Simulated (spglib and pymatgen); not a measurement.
Total pair distribution g(r) of the ideal crystal, all pairs weighted alike, broadened by a Gaussian of σ = 0.08 Å:

(r (Å), g(r)): (2.2, 0.00); (2.3, 0.12); (2.4, 1.38); (2.5, 3.87); (2.6, 2.47); (2.7, 0.48); (2.8, 0.92); (2.9, 1.36); (3.0, 1.05); (3.1, 2.23); (3.2, 1.65); (3.3, 1.00); (3.4, 1.97); (3.5, 1.06); (3.6, 0.12); (3.7, 0.00); (3.8, 0.01); (3.9, 0.20); (4.0, 1.32); (4.1, 2.17); (4.2, 1.31); (4.3, 0.55); (4.4, 0.87); (4.5, 1.07); (4.6, 0.47); (4.7, 1.46); (4.8, 2.45); (4.9, 0.90); (5.0, 0.07); (5.1, 0.05); (5.2, 0.63); (5.3, 1.64); (5.4, 0.99); (5.5, 0.29); (5.6, 0.20); (5.7, 0.75); (5.8, 1.16); (5.9, 1.07); (6.0, 1.41)

Task: Pick the candidate that matches the pair distribution.
(A) Dy(MnGe)2, I4/mmm (No. 139), a = b = 4.0704 Å, c = 10.9661 Å, α = β = γ = 90.00°
(B) Sm(MnGe)2, I4/mmm (No. 139), a = b = 4.1339 Å, c = 11.0814 Å, α = β = γ = 90.00°
(C) Dy(NiGe)2, I4/mmm (No. 139), a = b = 4.0357 Å, c = 9.6879 Å, α = β = γ = 90.00°
(D) Ce(MnGe)2, I4/mmm (No. 139), a = b = 4.1953 Å, c = 10.8951 Å, α = β = γ = 90.00°

Result: A, Dy(MnGe)2, I4/mmm (No. 139), a = b = 4.0704 Å, c = 10.9661 Å, α = β = γ = 90.00°

Other candidates: Sm(MnGe)2, DFT-relaxed, Materials Project mp-20646; Ce(MnGe)2, DFT-relaxed, Materials Project mp-21089; Dy(NiGe)2, DFT-relaxed, Materials Project mp-21415.

Structure: Materials Project mp-21000, relaxed with DFT. (spglib and pymatgen; tolerance 0.01 Å.)
